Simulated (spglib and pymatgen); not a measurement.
Film: Zr2HC, P3m1 (No. 156), a = b = 3.3419 Å, c = 5.4651 Å, α = β = 90.00°, γ = 120.00°.

Substrate: SrTiO3, Pm-3m (No. 221), a = b = c = 3.9127 Å, α = β = γ = 90.00°; face (111).

Question: Find a small coincidence cell for low-index faces of Zr2HC on SrTiO3 (111), and its misfit.

Answer: Several could match; the one computed here: lattice matching after Zur and McGill, cells up to 250 Å², about 3 % in length and 1 % in angle, strain as put on the film; geometry alone, chemistry at the interface ignored.

```tsv
film face	film meshes	substrate meshes	area (Å²)	side 1 (Å)	side 2 (Å)	angle (°)	strain 1 (%)	strain 2 (%)
(001)	19	7	185.6	14.64	14.64	60.0	+0.5	+0.5
(100)	13	9	238.6	14.64	16.60	79.1	+1.4	-0.8
(110)	5	6	159.1	5.53	28.75	90.0	+1.2	-0.7
(012)	none	–	–	–	–	–	–	–
```

SrTiO3: Structure: Materials Project mp-5229, relaxed with DFT.

The structure is the DFT-relaxed one (GGA, GGA+U or r2SCAN) of Materials Project entry mp-1215471. (spglib and pymatgen; tolerance 0.01 Å.)
